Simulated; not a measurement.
Potential energy curve for AsH, triplet.

- CASSCF(6,5)/aug-cc-pVDZ

The active space was taken from AVAS on the full valence shells. The lowest solution found at each distance is kept, so the active orbitals can change their character along the curve. Natural occupation numbers of the active orbitals:

```tsv
R / Å	occupations
1.17	1.99 1.99 1.00 1.00 0.02
1.21	1.99 1.99 1.00 1.00 0.02
1.31	1.99 1.98 1.00 1.00 0.02
1.35	1.99 1.98 1.00 1.00 0.03
1.45	1.99 1.97 1.00 1.00 0.03
1.48	1.99 1.97 1.00 1.00 0.03
1.53	2.00 1.97 1.00 1.00 0.04
1.59	2.00 1.96 1.00 1.00 0.04
1.63	2.00 1.96 1.00 1.00 0.05
1.67	2.00 1.95 1.00 1.00 0.05
1.77	2.00 1.94 1.00 1.00 0.06
1.89	2.00 1.92 1.00 1.00 0.09
2.06	2.00 1.87 1.00 1.00 0.13
2.30	2.00 1.77 1.00 1.00 0.23
2.52	2.00 1.65 1.00 1.00 0.35
2.72	2.00 1.52 1.00 1.00 0.48
3.03	2.00 1.34 1.00 1.00 0.66
3.38	2.00 1.21 1.00 1.00 0.79
3.79	2.00 1.12 1.00 1.00 0.88
4.13	2.00 1.07 1.00 1.00 0.93
4.65	2.00 1.04 1.00 1.00 0.96
5.40	2.00 1.01 1.00 1.00 0.99
6.19	2.00 1.00 1.00 1.00 1.00
```
